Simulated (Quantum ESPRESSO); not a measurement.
Worked example: self-consistent single point of CdTe (P6_3mc, 4 atoms in the cell) in Quantum ESPRESSO.

Method: PBEsol, GBRV 1.5 ultrasoft (PBESOL) pseudopotentials (plane waves; Quantum ESPRESSO).

```
CdTe
1.0
    4.63327     0.00000     0.00000
   -2.31664     4.01253     0.00000
    0.00000     0.00000     7.60243
Cd Te
2 2
Direct
  0.33333   0.66667   0.00036
  0.66667   0.33333   0.50036
  0.33333   0.66667   0.37464
  0.66667   0.33333   0.87464
```

Reference input (self-consistent single point, DFT, LDA (PZ), plane waves, GBRV 1.5 ultrasoft (LDA) pseudopotentials): ecutwfc = 40 Ry; ecutrho = 200 Ry; occupations = fixed; potentials = {Cd: cd_lda_v1.uspp.F.UPF, Te: te_lda_v1.uspp.F.UPF}; K_POINTS = automatic 6 6 3 0 0 0; nbnd = 24; conv_thr = 1e-11 Ry; mixing_beta = 0.4. This run's input differs from it in these lines:

```diff
@@ -22,4 +22,4 @@
 ATOMIC_SPECIES
-Cd   112.4140  cd_lda_v1.uspp.F.UPF
-Te   127.6000  te_lda_v1.uspp.F.UPF
+Cd   112.4140  cd_pbesol_v1.uspp.F.UPF
+Te   127.6000  te_pbesol_v1.uspp.F.UPF
 CELL_PARAMETERS bohr
```

The program printed (abridged):

```
     Self-consistent Calculation

     iteration #  1     ecut=    40.00 Ry     beta= 0.40

     Threshold (ethr) on eigenvalues was too large:
     Diagonalizing with lowered threshold

     negative rho (up, down):  4.351E-02 0.000E+00

     total energy              =    -281.91405208 Ry
     estimated scf accuracy    <       0.16114851 Ry

     iteration #  2     ecut=    40.00 Ry     beta= 0.40

     negative rho (up, down):  4.380E-02 0.000E+00

     total energy              =    -281.94711347 Ry
     estimated scf accuracy    <       0.00644456 Ry

     iteration #  3     ecut=    40.00 Ry     beta= 0.40

     negative rho (up, down):  4.437E-02 0.000E+00

     total energy              =    -281.94719721 Ry
     estimated scf accuracy    <       0.00234716 Ry

   [... 7 blocks of this kind left out ...]

     iteration # 11     ecut=    40.00 Ry     beta= 0.40

     negative rho (up, down):  4.446E-02 0.000E+00

     total energy              =    -281.94750698 Ry
     estimated scf accuracy    <          1.9E-10 Ry

     iteration # 12     ecut=    40.00 Ry     beta= 0.40

     negative rho (up, down):  4.446E-02 0.000E+00
     End of self-consistent calculation

     highest occupied, lowest unoccupied level (ev):     4.6085    5.1836

!    total energy              =    -281.94750698 Ry
     estimated scf accuracy    <          6.4E-13 Ry

     convergence has been achieved in  12 iterations

     negative rho (up, down):  4.446E-02 0.000E+00

     Forces acting on atoms (cartesian axes, Ry/au):

     atom    1 type  1   force =     0.00000000    0.00000000   -0.00011119
     atom    2 type  1   force =     0.00000000    0.00000000   -0.00011119
     atom    3 type  2   force =     0.00000000    0.00000000    0.00011119
     atom    4 type  2   force =     0.00000000    0.00000000    0.00011119

     Total force =     0.000222     Total SCF correction =     0.000002

     negative rho (up, down):  4.446E-02 0.000E+00
          total   stress  (Ry/bohr**3)                   (kbar)     P=      -11.92
  -0.00008010  -0.00000000   0.00000000          -11.78       -0.00        0.00
  -0.00000000  -0.00008010   0.00000000           -0.00      -11.78        0.00
   0.00000000   0.00000000  -0.00008286            0.00        0.00      -12.19

   JOB DONE.
```

The run converged in 12 iterations. Against the reference run the pressure goes from -2.67 to -1.19 GPa, the largest force moves little (0.006 to 0.003 eV/Å) and the gap on the mesh goes from 0.424 to 0.575 eV.

The starting cell comes from a database of computed structures (which also holds hypothetical and non-ambient phases and stackings), without a prior relaxation at this level. Spin-orbit coupling is off.

Cost on one core of a shared machine: roughly 50 s.
